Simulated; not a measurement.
# Mo2NOF MXene monolayer in a perpendicular field, part 2 of 2

Aim: how the Mo2NOF MXene monolayer screens a field along its normal, and what the field does to its bands. A positive field points along +c.

Plane-wave DFT, PBE-D3(BJ), built-in PAW (set soft_1); PAW set soft_1.

So far. Step 2 (Relaxation): The lattice constant a goes from 2.953 to 2.785 Å.

## (3) Atoms held, field 0

A sawtooth potential applies the field, turning back in the middle of the vacuum. With the dipole correction the typed value is the field outside the slab. The induced dipole is small, so the SCF threshold is tight.

The cell differs from the one that the last finished run ended in (c 39.820 → 23.699 Å).

input.yaml reads:

```yaml
crystal:
  lattice:
    - [2.7845406069, 0.0, 0.0]
    - [-1.3922703034, 2.4114829034, 0.0]
    - [0.0, 0.0, 23.6990384222]
  atoms:
    - { symbol: F, position: [0.3333333333, 0.6666666667, 0.3797622435] }
    - { symbol: Mo, position: [0.6666666667, 0.3333333333, 0.4438181344] }
    - { symbol: "N", position: [0.0, 0.0, 0.5016479721] }
    - { symbol: Mo, position: [0.3333333333, 0.6666666667, 0.5673130442] }
    - { symbol: O, position: [0.6666666667, 0.3333333333, 0.6202377565] }
kpoints:
  mp_grid: { grid: [18, 18, 1] }
  band_path:
    path: [[0, 0, 0], [0.5, 0, 0], [0.33333333, 0.33333333, 0], [0, 0, 0]]
    npoints: 16
hamiltonian:
  xc: pbe
  dispersion: d3bj
  pseudopotentials: { kind: paw, paw: { folder: soft_1 } }
scf:
  occupations: { method: fermi_dirac, width: 0.02585 }
  convergence: { dr2_threshold: 1.0e-10 }
efield:
  axis: 3
  dipole_correction: true
  ramp_position: 0.97
  ramp_width: 0.06
  amplitude: 0
output:
  dos: { projected: true, e_range: [-6, 5] }
  write_potential: true
  write_density: true
  volumetric_format: npy
  elf: true
```

Run with:

```
$ dft run input.yaml --threads 2 --pin off --max-ram 3072MiB --backend cpu --events-out ev --progress --plain --runs-dir out
```

Numbers of over 12 decimals in the logs are rounded to 6 here.

What it wrote:

```text
[...]
Crystal: 5 atoms, lattice volume = 159.136 Å³
Basis set: ecut = 420 eV, 3127 PW (Γ)
Bands: 28, of which v1, the nominal top of the filled ones, is band 23 counted from 1 (22 counted from 0)
Symmetry: 6 space group operations
[...]
k-points: 37 of 324 (time reversal used)
[...]
SCF iter   1: F=—  HF=-11679.890857 eV  |F-HF|=—  |Δ(HF+E_count)|=         —  Δρ=1.19e-1  dr2=3.14e1  ethr=3.10e-3  p=0.000 e·Å  D=1.72e-7 V/Å  ΔV_dip=-0.00 eV  dr2_dipole=1.40e0  V_vac-E_F(+/−)=5.76/5.76 eV  ⟨swp⟩=10.0  Hψ=5902  notcnv=0
efield: sawtooth ramp at fractional position 0.9700 (set: `efield.ramp_position`, or a place that a band, a saddle search or an elastic batch's reference lends), width 0.0600; the density the first Hamiltonian is built on has a dipole p = 0.000 e·Å; the dipole correction subtracts the counter field D = 1.72e-7 V/Å, which shifts the + side's vacuum level by -0.00 eV against the − side's; the planar-averaged density in the ramp window peaks in size at 2.6e-6 e/Å³
[...]
SCF iter   2: F=—  HF=-11678.470000 eV  |F-HF|=—  |Δ(HF+E_count)|=    1.42e0  Δρ=1.48e-1  dr2=6.10e1  ethr=3.10e-3  p=-0.119 e·Å  D=-1.35e-1 V/Å  ΔV_dip=3.20 eV  dr2_dipole=9.53e0  V_vac-E_F(+/−)=7.57/4.37 eV  ⟨swp⟩=5.4  Hψ=3464  notcnv=0  defer=20
[...]
SCF iter  13: F=-11673.132976 eV  HF=-11673.132976 eV  |F-HF|=2.91e-11  |Δ(HF+E_count)|=  4.00e-10  Δρ=2.17e-7  dr2=7.17e-11  ethr=1.00e-12  p=-0.049 e·Å  D=-5.52e-2 V/Å  ΔV_dip=1.31 eV  dr2_dipole=8.23e-14  V_vac-E_F(+/−)=7.15/5.85 eV  ⟨swp⟩=5.7  Hψ=4532  notcnv=0
SCF 1 converged in 13 iterations: F = -11673.132976 eV  dr2 = 7.17e-11
[...]
NSCF: frozen V_eff on 49 k-points
efield: sawtooth ramp at fractional position 0.9700 (kept from the solve that this one continues, or follows in the run), width 0.0600; the density the first Hamiltonian is built on has a dipole p = -0.049 e·Å; the dipole correction subtracts the counter field D = -5.52e-2 V/Å, which shifts the + side's vacuum level by +1.31 eV against the − side's; the planar-averaged density in the ramp window peaks in size at 2.4e-6 e/Å³
[...]
SCF converged after 13 iterations
Free energy (F): -11673.132976 eV
[...]
Internal energy: -11673.124810 eV  (E = F + TS)
E sigma→0 (E₀):  -11673.128893 eV
Entropy (-TS):   -0.008166 eV (-1.633 meV/atom)
Fermi energy:    0.919956 eV
Dipole field:    D = -0.055176 V/Å  (p = -0.048524 e·Å, saw-weighted, corrected)
Work function:   Φ+ = 7.1539 eV   Φ− = 5.8463 eV
Levels:          The Fermi level and band energies are counted from a zero that moves with the ramp; work functions are not
[...]
--- Band table (eV; the first three rows and the last of 37) ---
  k-point 0: bands = [... 19 lower, -2.2454, -1.0450, 0.1830, 0.1830, 0.5884, 0.8889, 0.8889, 2.6002, ... 1 higher]
  k-point 1: bands = [... 19 lower, -2.2820, -0.9926, 0.0346, 0.1793, 0.6035, 0.8743, 0.9683, 2.6069, ... 1 higher]
  k-point 2: bands = [... 19 lower, -2.3822, -0.9536, -0.2231, 0.2489, 0.5473, 0.8905, 1.1438, 2.7014, ... 1 higher]
  k-point 36: bands = [... 19 lower, -3.3720, -0.0765, 0.6834, 1.0688, 1.1730, 2.2358, 2.4710, 3.9536, ... 1 higher]
```

Run time: 20 s. Hardware: 2 threads of Arm Neoverse V2, shared host; peak memory 0.46 GiB.

This step gave:

- energy at zero smearing: -11673.1289 eV
- work function, upper face: 7.154 eV
- work function, lower face: 5.846 eV
- dipole along the normal: -0.04852 e·Å
- step between the vacuum levels: 1.308 eV

Running mean over a fixed 2.5 Å (it still follows the layers) of the planar mean; the ramp of the sawtooth is left out. Table of electron's electrostatic potential energy less the Fermi level by z:

```tsv
z (Å)	electron's electrostatic potential energy less the Fermi level (eV)
3	5.85
4	5.85
5	5.85
6	5.84
7	5.72
8	2.36
9	-4.42
10	-13.7
11	-14.8
12	-11.8
13	-14.5
14	-13.5
15	-2.80
16	4.80
17	7.09
18	7.15
19	7.15
20	7.15
```

The density of states has structure finer than the step of the table below, so its rows give means over 0.25 eV, whole bins alone (the curve runs from -6 to 1.36 eV). Peaks (eV: height): -5.970: 15.6, -5.780: 12.2, -4.840: 7.06, -4.650: 13.1, -4.460: 6.65, -0.790: 9.47, -0.290: 7.60.

The density of states by energy, zero at the Fermi level; means over each step:

```tsv
energy (eV)	density of states (states/eV a cell)
-5.75	5.45
-5.50	3.45
-5.25	2.26
-5.00	2.19
-4.75	6.20
-4.50	4.09
-4.25	0.885
-4.00	1.47
-3.75	2.95
-3.50	3.81
-3.25	0.618
-3.00	0.590
-2.75	1.22
-2.50	1.25
-2.25	1.57
-2.00	1.97
-1.75	1.63
-1.50	1.60
-1.25	3.75
-1.00	1.47
-0.75	3.45
-0.50	1.39
-0.25	3.08
0.00	2.92
0.25	2.42
0.50	2.22
0.75	1.97
1.00	1.75
```

Projected DOS per atom over height of the atomic layer and energy from the Fermi level. Layers: F Mo N Mo O from below.

Values in states/eV, 22 rows by 5 columns, each cell a mean:
```
0.07 0.75 0.06 0.70 0.04
0.07 0.81 0.09 0.81 0.06
0.08 0.88 0.14 0.96 0.10
0.09 0.97 0.19 1.04 0.15
0.09 1.03 0.24 1.21 0.29
0.07 0.79 0.18 0.63 0.19
0.06 0.90 0.21 0.93 0.22
0.13 1.16 0.28 1.07 0.47
0.07 0.51 0.16 0.69 0.34
0.11 0.68 0.18 0.45 0.38
0.16 0.96 0.17 0.18 0.21
0.10 0.70 0.17 0.09 0.20
0.05 0.60 0.21 0.04 0.25
0.04 0.12 0.14 0.02 0.09
0.18 0.41 1.03 0.27 1.33
0.07 0.18 0.38 0.26 1.51
0.03 0.10 0.14 0.17 0.63
0.08 0.19 0.36 1.08 2.45
0.30 0.38 0.80 1.09 1.44
0.24 0.35 0.69 0.53 0.34
0.64 0.40 0.88 0.68 0.73
2.82 0.63 0.91 1.05 1.14
```
Columns: height of the atomic layer (Å) from 9 to 14.7 (not evenly spaced); rows upwards: energy from the Fermi level (eV) from -5.96 to 1.33.

The electronic bands at the labelled points (eV, zero at the Fermi level):

```tsv
point	band 20	band 21	band 22	band 23	band 24	band 25	band 26	band 27
Γ	-3.17	-1.97	-0.74	-0.74	-0.33	-0.03	-0.03	1.68
halfway	-3.53	-2.50	-1.14	-0.50	0.28	0.46	0.88	2.42
M	-3.43	-3.00	-1.86	1.92	2.07	2.70	2.75	3.09
halfway	-3.77	-2.25	-1.22	1.05	1.22	1.88	2.29	2.96
K	-4.29	-1.00	-0.24	0.15	0.25	1.32	1.55	3.03
halfway	-3.77	-1.98	-1.44	-0.64	-0.42	1.35	1.59	2.41
Γ	-3.17	-1.97	-0.74	-0.74	-0.33	-0.03	-0.03	1.68
```

Electrostatic potential energy in the ca plane at fractional y = 0.333, with atoms of Mo and O within 0.2 Å of it. With pseudopotentials it is smooth inside the atoms' cores, unlike the true potential.

Values in eV, 5 rows by 16 columns, each cell a mean:
```
  7   7   7   7   7   7   6   1 -34 -30   0  -4 -12 -10   8   8
  7   7   7   7   7   7   6  -1 -43 -40   0  -1 -22 -26   7   8
  7   7   7   7   7   7   6   1 -33 -29   0  -5 -12  -9   8   8
  7   7   7   7   7   7   6   2  -6  -6  -2 -19 -11   5   8   8
  7   7   7   7   7   7   6   2  -6  -5  -3 -18 -10   5   8   8
```
Columns run along c (16.0 Å, from fractional 0.07 to 0.75 of the cell; values clipped at the 3rd and 97th percentile), rows up along a (2.8 Å). Atoms in or near the plane, at fractional coordinates: Mo at (0.44, 0.67), O at (0.62, 0.67).

Valence density in the ca plane at fractional y = 0.333, with atoms of Mo and O within 0.2 Å of it. It is the smooth field of the valence electrons, not physical close to the nuclei.

Ten steps, logarithmic in the rise over the least value, from '0' (0.0 e/Å³) to '9' (7.1 e/Å³), each cell a mean:
```
00000000000000122357875433344456642000000000
00000000000000012379997432233478973100000000
00000000000000011479997422233479974100000000
00000000000000012368996432233468863100000000
00000000000000123346765433345455542000000000
00000000000000234434444444456543321000000000
00000000000001244433444554456643210000000000
00000000000000234334544444456544321000000000
```
Columns run along c (16.0 Å, from fractional 0.14 to 0.81 of the cell), rows up along a (2.8 Å). Atoms in or near the plane, at fractional coordinates: Mo at (0.44, 0.67), O at (0.62, 0.67).

ELF in the ca plane at fractional y = 0.333, with atoms of Mo and O within 0.2 Å of it. It is the smooth field of the valence electrons, not physical close to the nuclei.

Ten even steps from '0' (0.00) to '9' (0.87), each cell a mean:
```
00000000000000122126763333222258986310000000
00000000000000000267675211122477898520000000
00000000000000000377577211122585699620000000
00000000000000000157775211122378898520000000
00000000000000233125652343223247875200000000
00000000000001466312323675235422321000000000
00000000000002577422324775235521100000000000
00000000000001355312323665224323431000000000
```
Columns run along c (16.0 Å, from fractional 0.14 to 0.81 of the cell), rows up along a (2.8 Å). Atoms in or near the plane, at fractional coordinates: Mo at (0.44, 0.67), O at (0.62, 0.67).

The work function of the upper face is 7.15 eV.

## (4) Atoms held, field 0.1 V/Å

Changes to input.yaml since step 3:

```diff
@@ -26,7 +26,6 @@
   dipole_correction: true
-  ramp_position: 0.97
-  ramp_width: 0.06
-  amplitude: 0
+  ramp_position: 0.9308
+  ramp_width: 0.1422
+  amplitude: 0.1
 output:
-  dos: { projected: true, e_range: [-6, 5] }
   write_potential: true
@@ -34,2 +33 @@
   volumetric_format: npy
-  elf: true
```

What it wrote:

```text
[...]
Crystal: 5 atoms, lattice volume = 159.136 Å³
Basis set: ecut = 420 eV, 3127 PW (Γ)
Bands: 28, of which v1, the nominal top of the filled ones, is band 23 counted from 1 (22 counted from 0)
Symmetry: 6 space group operations
[...]
k-points: 37 of 324 (time reversal used)
[...]
k-point 0: bands = [... 19 lower, -2.2424, -1.0376, 0.1887, 0.1887, 0.5988, 0.8940, 0.8940, 2.6050, ... 1 higher]
  k-point 1: bands = [... 19 lower, -2.2786, -0.9854, 0.0399, 0.1846, 0.6132, 0.8799, 0.9734, 2.6113, ... 1 higher]
  k-point 2: bands = [... 19 lower, -2.3778, -0.9475, -0.2178, 0.2537, 0.5547, 0.8978, 1.1487, 2.7051, ... 1 higher]
  k-point 36: bands = [... 19 lower, -3.3567, -0.0753, 0.6849, 1.0748, 1.1778, 2.2409, 2.4737, 3.9553, ... 1 higher]
[key lines of the parts left out:]
SCF converged after 13 iterations
Free energy (F): -11673.129323 eV
Fermi energy:    0.925108 eV
Dipole field:    D = -0.027915 V/Å  (p = -0.024550 e·Å, saw-weighted, corrected)
```

Run time: 21 s. Hardware: 2 threads; peak memory 0.44 GiB.

The dipole is -0.0245 e·Å, 0.0240 e·Å from its value without field.

## (5) Atoms held, field -0.1 V/Å

Changes to input.yaml since step 4:

```diff
@@ -28,3 +28,3 @@
   ramp_width: 0.1422
-  amplitude: 0.1
+  amplitude: -0.1
 output:
```

What it wrote:

```text
[...]
Crystal: 5 atoms, lattice volume = 159.136 Å³
Basis set: ecut = 420 eV, 3127 PW (Γ)
Bands: 28, of which v1, the nominal top of the filled ones, is band 23 counted from 1 (22 counted from 0)
Symmetry: 6 space group operations
[...]
k-points: 37 of 324 (time reversal used)
[...]
k-point 0: bands = [... 19 lower, -2.2535, -1.0578, 0.1721, 0.1721, 0.5727, 0.8784, 0.8784, 2.5901, ... 1 higher]
  k-point 1: bands = [... 19 lower, -2.2906, -1.0052, 0.0239, 0.1687, 0.5884, 0.8634, 0.9579, 2.5971, ... 1 higher]
  k-point 2: bands = [... 19 lower, -2.3919, -0.9650, -0.2337, 0.2388, 0.5347, 0.8780, 1.1336, 2.6924, ... 1 higher]
  k-point 36: bands = [... 19 lower, -3.3926, -0.0831, 0.6766, 1.0575, 1.1629, 2.2255, 2.4631, 3.9465, ... 1 higher]
[key lines of the parts left out:]
SCF converged after 13 iterations
Free energy (F): -11673.139028 eV
Fermi energy:    0.909552 eV
Dipole field:    D = -0.082445 V/Å  (p = -0.072506 e·Å, saw-weighted, corrected)
```

Run time: 19 s. Hardware: 2 threads; peak memory 0.44 GiB; 37 s of CPU time.

The dipole is -0.0725 e·Å, -0.0240 e·Å from its value without field.

## (6) Response, atoms held

This step: plane-wave DFT, PBE-D3(BJ), built-in PAW (set soft_1); response to a field along the normal, atoms held; PAW set soft_1.

The dipoles give the slope, and the difference of two potentials shows where the field is screened.

Numbers from this step:

```
equivalent conductor thickness p/(ε₀AE) : 6.462 Å
distance between the outer atoms        : 5.699 Å
```

Table of dipole of the cell by applied field:

```tsv
applied field (V/Å)	dipole of the cell (e·Å)
-0.1000	-0.0725
0.0000	-0.0485
0.1000	-0.0245
```

Local field over the applied field, running mean. From the potentials at -0.1 and 0.1 V/Å; running mean over 2.5 Å. The local field over applied field by z:

z (Å), local field over applied field and a bar from the least value:
```
      4.5      1.000 ##############################
      5.0      1.000 ##############################
      5.5      0.999 ##############################
      6.0      0.996 ##############################
      6.5      0.985 ##############################
      7.0      0.949 ############################
      7.5      0.858 ##########################
      8.0      0.722 ######################
      8.5      0.565 #################
      9.0      0.412 ############
      9.5      0.259 ########
     10.0      0.147 #####
     10.5      0.079 ###
     11.0      0.036 #
     11.5      0.002 
     12.0     -0.007 
     12.5      0.007 
     13.0      0.024 #
     13.5      0.057 ##
     14.0      0.124 ####
     14.5      0.250 ########
     15.0      0.415 #############
     15.5      0.595 ##################
     16.0      0.763 #######################
     16.5      0.893 ###########################
     17.0      0.964 #############################
     17.5      0.989 ##############################
     18.0      0.997 ##############################
     18.5      0.999 ##############################
     19.0      1.000 ##############################
     19.5      1.000 ##############################
```

Electrons, planar mean, per unit field. Induced electron density against z:

z (Å), induced electron density (e/Å³ per V/Å) and a bar from the least value:
```
      4.5    0.00000 ###############
      5.0    0.00000 ###############
      5.5    0.00000 ###############
      6.0    0.00001 ###############
      6.5    0.00005 ###############
      7.0    0.00020 ################
      7.5    0.00071 ##################
      8.0    0.00219 ########################
      8.5    0.00367 ##############################
      9.0    0.00188 #######################
      9.5   -0.00011 ##############
     10.0    0.00092 ###################
     10.5    0.00152 #####################
     11.0    0.00024 ################
     11.5   -0.00008 ##############
     12.0   -0.00018 ##############
     12.5   -0.00025 ##############
     13.0    0.00014 ###############
     13.5   -0.00086 ###########
     14.0    0.00022 ################
     14.5   -0.00209 ######
     15.0   -0.00273 ###
     15.5   -0.00352 
     16.0   -0.00150 ########
     16.5   -0.00049 #############
     17.0   -0.00015 ##############
     17.5   -0.00004 ###############
     18.0   -0.00001 ###############
     18.5    0.00000 ###############
     19.0    0.00000 ###############
     19.5    0.00000 ###############
```

By hand: between -0.1 and 0.1 V/Å the dipole changes by 0.04796 e·Å, a slope of 0.2398 e·Å²/V. A perfect conductor of thickness t has p = ε₀AEt, so t = 180.95 × 0.2398 / 6.715 = 6.46 Å (e/ε₀ = 180.95 V·Å, A in Å²).

The induced dipole is that of a conductor 6.46 Å thick.

## (7) Summary of results

| Property | Result |
| --- | --- |
| gap without field | none |
| work function, upper face | 7.15 eV |
| step between the vacuum levels | 1.31 eV |
| equivalent conductor thickness, atoms held | 6.46 Å |

The induced dipole equals that of a perfect conductor 6.46 Å thick, while the outer atoms lie 5.70 Å apart. The two faces differ: the vacuum level above lies 1.31 eV higher than the one below. There is no gap over 0.03 eV, with or without the field. The main runs have no spin polarisation; a magnetic state could lie lower and would change these results. Spin-orbit coupling is left out, which matters for the bands of elements this heavy. The MXene's terminations sit over the metal atoms of its far layer; the site over carbon or nitrogen, which some compounds prefer, was not run.

[Logs are printed without paths, hosts, clocks, repeated set-up lines and the standing remarks that a program may print on its own settings, such as how far it seeks lower states.]

[Hosts, paths, dates, database ids (printed as entryN), source tags and the programs' standing remarks are cut or masked in the printed files.]

[Maps of the electrostatic potential energy from the program leave out the sawtooth potential of an applied field or a dipole correction, so their vacuum need not be flat; planar profiles and work functions include it.]

[The density of states shown here was stored with 400 of the rows of the run's finer table, so its peaks can read low, often by over a quarter, or be missed, and its means over a window can be off by a tenth or more.]
